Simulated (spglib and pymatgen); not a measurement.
## Ba$_{6}$In$_{5}$N in R-3c

Space group R-3c, hexagonal axes (No. 167); a = b = 8.298 Å, c = 44.508 Å, α = β = 90.00°, γ = 120.00°

```json
[
 {"atom": "Ba", "site": "36f", "symmetry": "1", "x": "0.2179", "y": "0.3172", "z": "0.0350"},
 {"atom": "In", "site": "18e", "symmetry": ".2", "x": "0.2134", "y": "0.2134", "z": "0.2500"},
 {"atom": "In", "site": "12c", "symmetry": "3.", "x": "0.0000", "y": "0.0000", "z": "0.1937"},
 {"atom": "N", "site": "6b", "symmetry": "-3.", "x": "0.0000", "y": "0.0000", "z": "0.0000"}
]
```

Question: Describe the stacking of atomic layers parallel to (012) and the surface mesh of an ideal cut.

Answer: Surface mesh 8.298 Å × 15.590 Å, angle 90.0°, area 129.36 Å². The stacking repeats (up to a lateral shift) every 6.838 Å. Layers (atoms within 0.1 Å grouped), per mesh:

| layer | height (Å) | atoms | gap to next (Å) |
|---|---|---|---|
| 1 | 0.00 | Ba2 | 0.81 |
| 2 | 0.81 | Ba2 | 0.20 |
| 3 | 1.01 | N2 | 0.20 |
| 4 | 1.21 | Ba2 | 0.81 |
| 5 | 2.02 | Ba2 | 0.95 |
| 6 | 2.97 | In2 | 0.69 |
| 7 | 3.66 | Ba2 In2 | 0.77 |
| 8 | 4.43 | In2 | 0.77 |
| 9 | 5.20 | In2 Ba2 | 0.69 |
| 10 | 5.89 | In2 | 0.95 |

Structure: Materials Project mp-672306, relaxed with DFT. By spglib and pymatgen, symprec 0.01 Å.
